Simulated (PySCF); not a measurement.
Gas-phase reaction: GeO + 3 HF = GeH₂ + 3 F + OH

Method: PySCF energies (xtb for GFN2) plus ideal-gas RRHO corrections (1 bar). † marks an energy on the PBE0/def2-TZVP geometry and frequencies; other levels use their own. MP2 and CCSD(T) freeze the core. Open shells (unrestricted): F (multiplicity 2, electronic degeneracy 6), OH (multiplicity 2, electronic degeneracy 4); the rest are closed-shell singlets. GFN2 has no spin-polarisation term. Spin-orbit splitting is ignored; it lowers the true energy and changes the entropy of F, OH. Ge: all electrons, no relativistic terms. GeH₂: computed as isolated molecules; such fragments, hydroxides, amides, oligomers or adducts are transient or little studied in the gas. MP2 isn't extrapolated to the basis-set limit; its ΔH°(298 K) is 1359.2 kJ in def2-SVP and 1469.7 kJ in def2-TZVPP. CCSD(T) isn't extrapolated to the basis-set limit; its ΔH°(298 K) is 1236.2 kJ in def2-SVP and 1329.2 kJ in def2-TZVPP. The harmonic model lacks anharmonicity and excited electronic states, which grow with temperature; levels with a mode under 35 cm⁻¹ are left out. Warning, large T1 diagnostic: GeO (CCSD(T)/def2-SVP†).

| level | ΔE electronic, kJ | ΔH°(298 K), kJ | ΔS°(298 K), J/K | ΔG°(1600 K), kJ |
|---|---|---|---|---|
| BLYP/def2-TZVP† | 1391 | 1364 | 141 | 1121 |
| CCSD(T)/def2-SVP† | 1263 | 1236 | 141 | 994 |
| GFN2-xTB | 1335 | 1310 | 141 | 1066 |
| MP2/def2-SVP† | 1386 | 1359 | 141 | 1117 |
| MP2/def2-TZVPP† | 1497 | 1470 | 141 | 1227 |
| ωB97M-V/def2-TZVP† | 1345 | 1318 | 141 | 1075 |
ΔH° is lowest at CCSD(T)/def2-SVP† and highest at MP2/def2-TZVPP†. No reference value is set beside these.
